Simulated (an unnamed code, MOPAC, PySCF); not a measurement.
Two conformers of C4H10O (SMILES CCCCO), B3LYP-D3(BJ)/def2-TZVP minima.
Conformer 1 (charge 0, multiplicity 1):
```xyz
15

C     -2.092     0.223    -0.153
C     -0.715     0.128     0.496
C      0.359    -0.383    -0.460
C      1.752    -0.437     0.152
O      2.236     0.840     0.563
H     -2.425    -0.751    -0.521
H     -2.080     0.909    -1.003
H     -2.842     0.584     0.554
H     -0.762    -0.537     1.365
H     -0.415     1.106     0.879
H      0.388     0.251    -1.356
H      0.098    -1.388    -0.811
H      2.453    -0.906    -0.549
H      1.741    -1.045     1.060
H      2.302     1.404    -0.215
```
Conformer 2 (charge 0, multiplicity 1, Z-matrix in Å and degrees):
```
C
H 1 1.0942
H 1 1.0963 2 106.64
C 1 1.5228 2 108.70 3 116.63
H 4 1.0900 1 110.90 2 60.08
H 4 1.0988 5 107.35 1 -119.87
O 4 1.4242 5 105.10 6 -117.91
H 7 0.9634 4 108.40 5 -178.64
C 1 1.5309 2 110.06 3 -118.05
H 9 1.0931 1 108.57 2 65.14
H 9 1.0951 10 106.04 1 -117.36
C 9 1.5282 10 109.06 11 -117.86
H 12 1.0912 9 111.94 10 174.29
H 12 1.0914 13 107.41 9 122.12
H 12 1.0928 13 107.61 14 115.77
```

No zero-point or thermal terms.

Rows in 6-31G* carry no dispersion term and start afresh at each structure (6-31G* with six Cartesian d functions). The state that PM6 reach isn't checked.

Run with the unnamed code with Gaussian orbitals; MOPAC for PM6 (differences of heats of formation); PySCF for 6-31G* rows, the dispersion terms.

Q: One of these levels gives 0.84 kcal/mol for the electronic energy of conformer 2 less that of conformer 1. Which?
(A) HF/6-31G*
(B) PM6
(C) r2SCAN-D3(BJ)/def2-TZVPP

A: C, r2SCAN-D3(BJ)/def2-TZVPP. The others give 0.08 (PM6), 1.14 (HF/6-31G*)
